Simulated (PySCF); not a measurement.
Molecule: SMILES C[Si][SiH3] (CH6Si2). Atoms near the plane z = 0.0 Å, at the PBE0/def2-SVP optimised geometry (x, y, z in Å): Si1 (1.4, -0.8, 0.0), C2 (1.6, 0.8, 1.1), H4 (1.5, 1.6, 0.3), Si6 (-1.0, -0.8, 0.0), H7 (-1.6, -1.6, -1.1), H8 (-1.6, 0.6, 0.0).

Method: PySCF with PBE0/def2-TZVP. Cells within 0.4 Å of a nucleus heavier than hydrogen are left out (blank, or x). The values are rescaled to run from 0 to 1.

```
|000000000000000000000000000|
|000000000000000000000000000|
|000000000000000000000000000|
|000000000000000111211000000|
|000000000000001223332110000|
|000000000000012344443321000|
|000001122211123455654321000|
|000012233322223467765432100|
|000123444443334567776532100|
|000234556554334567776543210|
|001235677765444567766543210|
|001245689876555566766543210|
|001345688876655667776543210|
|001345678877666677776654321|
|001245677898777778977654321|
|001245667xxx77778xx97655321|
|001235568xxx77778xx97665431|
|001234567898777779987665431|
|001234567776666677777654321|
|001234566666655666666554321|
|000123455555544555555543221|
|000123344444433444444433210|
|000012233333222333333322100|
|000001122222111222222211000|
|000000011110000111111110000|
|000000000000000000000000000|
|000000000000000000000000000|
```
Scale: ten equal steps from 0.000 (start of '0') to 1.00 (end of '9'), in the order '0123456789'; x runs from -4.00 to 4.00, y from -4.00 (bottom) to 4.00 (top).

### Question
Which quantity is mapped?
A) log10 of the electron density
B) an orbital amplitude
C) electron localisation function
D) deformation density (molecule minus spherical neutral atoms)

### Answer
A, log10 of the electron density. In full: log10 of the electron density (e/bohr³), floored at −4.
